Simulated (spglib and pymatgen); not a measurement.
Simulated powder pattern, Cu Kα, λ = 1.54184 Å (kinematic, ideal powder, no thermal factors, no anomalous dispersion; the 14 strongest lines at most, above 1 %, up to 2θ = 90°):

```json
[
 {"2θ (°)": "28.51", "I/Imax (%)": "20"},
 {"2θ (°)": "31.51", "I/Imax (%)": "29"},
 {"2θ (°)": "33.04", "I/Imax (%)": "11"},
 {"2θ (°)": "35.70", "I/Imax (%)": "20"},
 {"2θ (°)": "36.74", "I/Imax (%)": "100"},
 {"2θ (°)": "46.31", "I/Imax (%)": "30"},
 {"2θ (°)": "47.15", "I/Imax (%)": "13"},
 {"2θ (°)": "53.19", "I/Imax (%)": "8.1"},
 {"2θ (°)": "59.02", "I/Imax (%)": "17"},
 {"2θ (°)": "59.57", "I/Imax (%)": "24"},
 {"2θ (°)": "68.45", "I/Imax (%)": "11"},
 {"2θ (°)": "70.92", "I/Imax (%)": "7.2"},
 {"2θ (°)": "71.57", "I/Imax (%)": "9.6"},
 {"2θ (°)": "85.17", "I/Imax (%)": "8.9"}
]
```

**Question.** To which candidate does the pattern belong?
A. La(AlGe)2, P-3m1 (No. 164), a = b = 4.2782 Å, c = 7.0780 Å, α = β = 90.00°, γ = 120.00°
B. La3(VN3)2, I4/mmm (No. 139), a = b = 3.9037 Å, c = 19.9893 Å, α = β = γ = 90.00°
C. La2GeI2, R-3m, hexagonal axes (No. 166), a = b = 4.4995 Å, c = 33.3389 Å, α = β = 90.00°, γ = 120.00°
D. LaVGe3, P6₃/mmc (No. 194), a = b = 6.2606 Å, c = 5.6779 Å, α = β = 90.00°, γ = 120.00°

**Answer.** D, LaVGe3, P6₃/mmc (No. 194), a = b = 6.2606 Å, c = 5.6779 Å, α = β = 90.00°, γ = 120.00°

Other candidates: La(AlGe)2, DFT-relaxed, Materials Project mp-10580; La3(VN3)2, DFT-relaxed, Materials Project mp-31054; La2GeI2, DFT-relaxed, Materials Project mp-637213.

Coordinates from mp-1078802 of the Materials Project (computed, not measured). Analysis: spglib and pymatgen, 0.01 Å.
